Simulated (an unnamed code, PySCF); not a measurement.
This triplet is an excited state, 1.08 eV above the relaxed singlet at the level frozen-core CCSD(T)/cc-pVTZ // B3LYP-D3(BJ)/def2-TZVP (unnamed code).

B3LYP has the VWN-RPA correlation part, as in Gaussian. 

## CH4Ge, SMILES `[CH3][GeH]` (excited triplet) (charge 0, multiplicity 3)

Method: B3LYP-D3(BJ)/def2-TZVP in PySCF 2.14.0.

| Quantity | Result |
|---|---|
| highest occupied spin orbital | -4.64 eV |
| dipole moment | 1.01 D |
| total energy | -2117.4987 Ha |
| cost | about 50 core-seconds (a rough figure) |

```xyz
6

C     -0.6529     0.0206    -0.0075
Ge     1.2017    -0.6791    -0.2417
H     -0.8167     0.2454     1.0459
H     -1.3649    -0.7343    -0.3338
H     -0.7709     0.9190    -0.6124
H      2.4036     0.2284     0.1496
```
Charge 0, spin multiplicity 3.
